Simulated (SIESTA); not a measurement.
Input and output of a self-consistent single point for a (001) slab of PbTe (cut from a parent of space group no. 225; 4 atoms in the cell) (SIESTA)

Method of the run: LDA PW92, numerical atomic orbitals DZP, PseudoDojo LDA standard norm-conserving potentials (rewritten from UPF to PSML) (SIESTA).

The input file:

```
# files in the folder: Pb.psml Te.psml (PseudoDojo LDA standard)
SystemName  PbTe
SystemLabel pbte

NumberOfAtoms                4
NumberOfSpecies              2
%block ChemicalSpeciesLabel
  1 82 Pb
  2 52 Te
%endblock ChemicalSpeciesLabel
LatticeConstant              1.0 Ang
%block LatticeVectors
     4.567910000    0.000000000    0.000000000
    -4.567910000    4.567910000    0.000000000
     0.000000000    0.000000000   19.230000000
%endblock LatticeVectors
AtomicCoordinatesFormat      Bohr
%block AtomicCoordinatesAndAtomicSpecies
     0.023168553    0.031869709   21.236837544  1
     4.242270882    4.349231219   14.968648681  1
     4.391476711    4.356559871   21.249956080  2
    -0.024817284   -0.105570569   15.223460788  2
%endblock AtomicCoordinatesAndAtomicSpecies

XC.functional                LDA
XC.authors                   PW92
PAO.BasisSize                DZP
PAO.EnergyShift              0.01 Ry
MeshCutoff                   350 Ry
%block kgrid.MonkhorstPack
    6   0   0  0.0
    0   4   0  0.0
    0   0   1  0.0
%endblock kgrid.MonkhorstPack
OccupationFunction           FD
ElectronicTemperature        0.1 eV

MaxSCFIterations             150
SCF.Mixer.Method             Pulay
SCF.Mixer.Weight             0.1
SCF.Mixer.History            8
SCF.DM.Tolerance             1.0E-05
Diag.ParallelOverK           true
WriteForces                  true
```

The program printed (abridged):

```
reinit: Reading from file input.fdf

reinit: System Name: PbTe
reinit: System Label: pbte

coor:   Atomic-coordinates input format  =     Cartesian coordinates
coor:                                            (in Bohr units)

siesta: Atomic coordinates (Bohr) and species
siesta:      0.02317   0.03187  21.23684  1        1
siesta:      4.24227   4.34923  14.96865  1        2
siesta:      4.39148   4.35656  21.24996  2        3
siesta:     -0.02482  -0.10557  15.22346  2        4

siesta: System type = slab

initatomlists: Number of atoms, orbitals, and projectors:      4    72   102

siesta: ******************** Simulation parameters ****************************
redata: Spin configuration                          = none
redata: Time-Reversal Symmetry                      = T
redata: Number of Atomic Species                    =        2
redata: Mesh Cutoff                                 =   350.0000 Ry
redata: Net charge of the system                    =     0.0000 |e|
redata: Min. number of SCF Iter                     =        0
redata: Max. number of SCF Iter                     =      150
redata: SCF convergence failure will abort job
redata: SCF mix quantity                            = Hamiltonian
redata: Mix DM or H after convergence               =   F
redata: Recompute H after scf cycle                 =   F
redata: Mix DM in first SCF step                    =   T
redata: No kicks to SCF
redata: DM Mixing Weight for Kicks                  =     0.5000
redata: Require Harris convergence for SCF          =   F
redata: Harris energy tolerance for SCF             =     0.000100 eV
redata: Require DM convergence for SCF              =   T
redata: DM tolerance for SCF                        =     0.000010
redata: Require EDM convergence for SCF             =   F
redata: EDM tolerance for SCF                       =     0.001000 eV
redata: Require H convergence for SCF               =   T
redata: Hamiltonian tolerance for SCF               =     0.001000 eV
redata: Require (free) Energy convergence for SCF   =   F
redata: (free) Energy tolerance for SCF             =     0.000100 eV
redata: Using DFT-D3 dispersion                     =   F
redata: Using Saved Data (generic)                  =   F
redata: Method of Calculation                       = Diagonalization
redata: Electronic Temperature                      =  1160.4518 K
redata: Number of TDED substeps                     =        3
redata: Dynamics option                             = Single-point calculation
redata: Save all siesta data in one NC              =   F
redata: ***********************************************************************

%block SCF.Mixers
  Pulay
%endblock SCF.Mixers

%block SCF.Mixer.Pulay
  # Mixing method
  method pulay
  variant stable

  # Mixing options
  weight 0.1000
  weight.linear 0.1000
  history 8
%endblock SCF.Mixer.Pulay

DM_history_depth set to one: no extrapolation allowed by default for geometry relaxation
Size of DM history Fstack: 1
Total number of electrons:    60.000000
Total ionic charge:    60.000000

* ProcessorY, Blocksize:    1  64

* Orbital distribution balance (max,min):    72    72

k-point displ. along   1 input, could be:     0.00    0.50
k-point displ. along   2 input, could be:     0.00    0.50
 Kpoints in:           16 . Kpoints trimmed:           15

siesta: k-grid: Number of k-points = 15
siesta: k-points from Monkhorst-Pack grid
siesta: k-cutoff (effective) =     9.615 Ang
siesta: k-point supercell and displacements
siesta: k-grid:     6     0     0      0.000
siesta: k-grid:     0     4     0      0.000
siesta: k-grid:     0     0     1      0.000

diag: Algorithm                                     = D&C
diag: Parallel over k                               =   F
diag: Use parallel 2D distribution                  =   F
diag: Parallel block-size                           = 64
diag: Parallel distribution                         =     1 x     1
diag: Used triangular part                          = Lower
diag: Absolute tolerance                            =  0.100E-15
diag: Orthogonalization factor                      =  0.100E-05
diag: Memory factor                                 =  1.0000

superc: Internal auxiliary supercell:     7 x     5 x     1  =      35
superc: Number of atoms, orbitals, and projectors:    140   2520   3570

                        Single-point calculation

superc: Internal auxiliary supercell:     7 x     5 x     1  =      35
superc: Number of atoms, orbitals, and projectors:    140   2520   3570

outcell: Unit cell vectors (Ang):
        4.567910    0.000000    0.000000
       -4.567910    4.567910    0.000000
        0.000000    0.000000   19.230000

outcell: Cell vector modules (Ang)   :    4.567910    6.460000   19.230000
outcell: Cell angles (23,13,12) (deg):     90.0000     90.0000    135.0000
outcell: Cell volume (Ang**3)        :    401.2494
new_DM -- step:     1
Initializing Density Matrix...

Attempting to read DM from file... Failed...
DM filled with atomic data:

InitMesh: MESH = 50 x 64 x 256 = 819200
InitMesh: Mesh cutoff (required, used) =   350.000   357.098 Ry

stepf: Fermi-Dirac step function

        iscf     Eharris(eV)        E_KS(eV)     FreeEng(eV)     dDmax    Ef(eV) dHmax(eV)
   scf:    1    -9517.034164    -9509.772287    -9509.772793  0.660694 -3.355215  4.594966
   scf:    2    -9510.259365    -9510.029528    -9510.030265  0.031513 -3.392906  3.489271
   scf:    3    -9510.577707    -9510.338738    -9510.340138  0.056839 -3.484819  1.980020
   scf:    4    -9510.498806    -9510.445093    -9510.447071  0.054327 -3.601343  0.978492
   scf:    5    -9510.346278    -9510.424705    -9510.426964  0.047735 -3.629170  0.906391
   scf:    6    -9510.430747    -9510.463385    -9510.464898  0.034105 -3.648349  0.325765
   [... 3 lines left out ...]
   scf:   10    -9510.469421    -9510.469390    -9510.471141  0.000419 -3.614196  0.005077
   scf:   11    -9510.469392    -9510.469392    -9510.471143  0.000124 -3.613916  0.000822
   scf:   12    -9510.469388    -9510.469390    -9510.471143  0.000070 -3.613771  0.001684
   scf:   13    -9510.469393    -9510.469391    -9510.471143  0.000039 -3.613799  0.000143
   scf:   14    -9510.469391    -9510.469391    -9510.471143  0.000003 -3.613790  0.000049

SCF Convergence by DM+H criterion
max |DM_out - DM_in|         :     0.0000026331
max |H_out - H_in|      (eV) :     0.0000494073
SCF cycle converged after 14 iterations

Using DM_out to compute the final energy and forces

siesta: E_KS(eV) =            -9510.4694

siesta: E_KS - E_eggbox =     -9510.4694

siesta: Atomic forces (eV/Ang):
     1    0.010010    0.018338   -0.708524
     2    0.020658   -0.055174    1.032988
     3   -0.057687   -0.084366   -0.719750
     4    0.026566    0.120328    0.394270
   Tot   -0.000452   -0.000874   -0.001016
   Max    1.032988
   Res    0.435134    sqrt( Sum f_i^2 / 3N )
   Max    1.032988    constrained

Stress tensor Voigt[x,y,z,yz,xz,xy] (kbar):        6.95        6.55       18.69        0.81        0.63        1.24
(Free)E + p*V (eV/cell)    -9513.1581
Target enthalpy (eV/cell)    -9510.4711

siesta: Program's energy decomposition (eV):
siesta: Ebs     =     -1392.413992
siesta: Eions   =     10319.656179
siesta: Ena     =       542.426144
siesta: Ekin    =      4951.310345
siesta: Enl     =     -2335.712650
siesta: Eso     =         0.000000
siesta: Edftu   =         0.000000
siesta: DEna    =        37.659828
siesta: DUscf   =         1.057066
siesta: DUext   =         0.000000
siesta: Ex      =     -2192.335996
siesta: Ec      =      -195.217949
siesta: Exc     =     -2387.553945
siesta: Eharris =     -9510.469391
siesta: Etot    =     -9510.469391
siesta: FreeEng =     -9510.471143

siesta: Atomic forces (eV/Ang):
siesta:      1    0.010010    0.018338   -0.708524
siesta:      2    0.020658   -0.055174    1.032988
siesta:      3   -0.057687   -0.084366   -0.719750
siesta:      4    0.026566    0.120328    0.394270
siesta: ----------------------------------------
siesta:    Tot   -0.000452   -0.000874   -0.001016

siesta: Stress tensor (static) (eV/Ang**3):
siesta:     0.004336    0.000773    0.000391
siesta:     0.000773    0.004090    0.000506
siesta:     0.000391    0.000506    0.011663

siesta: Cell volume =        401.249368 Ang**3

siesta: Pressure (static):
siesta:                Solid            Molecule  Units
siesta:          -0.00007293         -0.00002677  Ry/Bohr**3
siesta:          -0.00669641         -0.00245802  eV/Ang**3
siesta:         -10.72883491         -3.93817851  kBar

siesta: Electric dipole (a.u.)  =   -0.000000   -0.000000   -0.074237
siesta: Electric dipole (Debye) =   -0.000000   -0.000000   -0.188691
```

The run converged in 14 iterations.

The starting cell has typed, rounded lattice constants, without a prior relaxation at this level. The slab is cut from that crystal, and its faces are unrelaxed. Its atoms were displaced at random. Spin polarisation is off, though cut faces can carry moments; a gap of a slab can lie between surface states. Values carry the incompleteness of an atom-centred basis. Forces in this geometry exceed 1 eV/Å.
